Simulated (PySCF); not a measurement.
Gas-phase reaction: CH3GeH3 = GeH3 + CH3

Computed with PySCF and rigid-rotor harmonic-oscillator thermochemistry at 1 bar. † marks an energy on the PBE0/def2-TZVP geometry and frequencies; other levels use their own. MP2 and CCSD(T) freeze the core. 6-31G* has spherical d functions here. Open shells (unrestricted): GeH3 (multiplicity 2), CH3 (multiplicity 2); the rest are closed-shell singlets. B3LYP is the form with VWN-RPA correlation. Ge: all electrons, no relativistic terms. GeH3: computed as isolated molecules; such fragments, hydroxides, amides, oligomers or adducts are transient or little studied in the gas. MP2 isn't extrapolated to the basis-set limit; its ΔH°(298 K) is 325.2 kJ in def2-SVP and 342.1 kJ in def2-TZVPP. CCSD(T) isn't extrapolated to the basis-set limit; its ΔH°(298 K) is 314.1 kJ in def2-SVP and 329.5 kJ in def2-TZVPP. The harmonic model lacks anharmonicity and excited electronic states, which grow with temperature; levels with a mode under 35 cm⁻¹ are left out. Internal rotation in CH3GeH3 is treated as a harmonic vibration of one conformer, which makes the entropy rough.

```csv
level,"ΔE electronic, kJ","ΔH°(298 K), kJ","ΔS°(298 K), J/K","ΔG°(600 K), kJ"
B3LYP/6-31G*,328,309,156,215
B3LYP/def2-TZVP†,325,307,155,213
BLYP/def2-TZVP†,318,300,155,206
CCSD(T)/def2-TZVPP†,348,330,155,236
HF/def2-TZVP†,237,219,155,125
M06-2X/def2-TZVP†,339,321,155,227
MP2/def2-SVP†,343,325,155,231
PBE/def2-SVP,347,329,156,235
PBE/def2-TZVP†,340,322,155,228
PBE0/def2-SVP†,343,325,155,232
ωB97M-V/def2-TZVP†,349,331,155,237
```
ΔH° is lowest at HF/def2-TZVP† and highest at ωB97M-V/def2-TZVP†. No reference value is set beside these.
